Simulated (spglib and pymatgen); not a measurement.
**NiSe structure problem**

An unreduced description of a crystal follows.

```
NiSe
1.0
   -3.65627     0.00000     5.24951
    1.82814    -3.16642     0.00000
    3.65627     0.00000     0.00000
Ni Se
2 2
Direct
  0.63405   0.56691   0.05074
  0.13405   0.56691   0.55074
  0.38405   0.90024   0.13407
  0.88405   0.23357   0.96740
```

Task: Reduce this cell to its standard setting and name the space group.

Result: Hexagonal, point group 6/mmm, Pearson symbol hP4, NiAs type structure; the primitive cell holds 4 atoms. Sites, in one of the equivalent choices of origin:

Space group P6₃/mmc (No. 194); a = 3.6563 Å, b = 3.6563 Å, c = 5.2495 Å, α = 90.00°, β = 90.00°, γ = 120.00°

```json
[
 {"atom": "Ni", "site": "2a", "symmetry": "-3m.", "x": "0.0000", "y": "0.0000", "z": "0.0000"},
 {"atom": "Se", "site": "2c", "symmetry": "-6m2", "x": "0.3333", "y": "0.6667", "z": "0.2500"}
]
```

Structure: Materials Project mp-662, relaxed with DFT. By spglib and pymatgen, symprec 0.01 Å.
